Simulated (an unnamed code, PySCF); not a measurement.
Spin states of Cl2OW (SMILES [O]=[W]([Cl])[Cl]), each relaxed with B3LYP-D3(BJ)/def2-TZVP.
State 1 (charge 0, multiplicity 3):
| atom | x (Å) | y (Å) | z (Å) |
|---|---|---|---|
| W | -0.1150 | -0.0741 | -0.0344 |
| O | -1.3520 | -1.1949 | -0.2852 |
| Cl | -0.3643 | 2.0618 | -0.8215 |
| Cl | 1.7733 | -0.7258 | 1.0850 |
State 2 (charge 0, multiplicity 1):
```xyz
4

W     -0.0397    -0.0061    -0.0192
O     -1.2706    -1.1212    -0.2685
Cl    -0.4706     2.0265    -0.8621
Cl     1.7229    -0.8322     1.0937
```

Singlets are restricted, other states unrestricted; no spin–orbit coupling, no relativity up to Kr; see below for the cores. The largest T1 diagnostic is 0.028.

Correlated levels freeze the inner cores; with def2 sets outer-core shells near the valence are correlated too.

Codes used: unnamed code (Gaussian orbitals); PySCF for the dispersion terms. Values without a source in brackets are computed. In def2 rows elements past Kr take small-core potentials, without spin–orbit coupling.

```csv
level,energy of the multiplicity-1 state less that of the multiplicity-3 state (kcal/mol)
PBE-D3(BJ)/def2-TZVPP,3.41
PBE-D4/def2-TZVPP,3.39
BLYP-D3(BJ)/def2-TZVPP,0.19
B97M-V/def2-TZVPP,2.49
CAM-B3LYP-D3(BJ)/def2-TZVPP,?
wB97M-V/def2-TZVPP,?
B2PLYP/def2-TZVPP,1.32
B2PLYP-D3(BJ)/def2-TZVPP,1.30
B2PLYP-D4/def2-TZVPP,1.30
```

Q: Fill in the missing entries.

A: 
- CAM-B3LYP-D3(BJ)/def2-TZVPP, energy of the multiplicity-1 state less that of the multiplicity-3 state (kcal/mol): 3.72
- wB97M-V/def2-TZVPP, energy of the multiplicity-1 state less that of the multiplicity-3 state (kcal/mol): 2.71

Doubts at one or more of the structures used: a restricted determinant that unrestricted orbitals would lower (B2PLYP/def2-TZVPP, B2PLYP-D3(BJ)/def2-TZVPP, B2PLYP-D4/def2-TZVPP).

The unnamed code is a program for electronic structure.
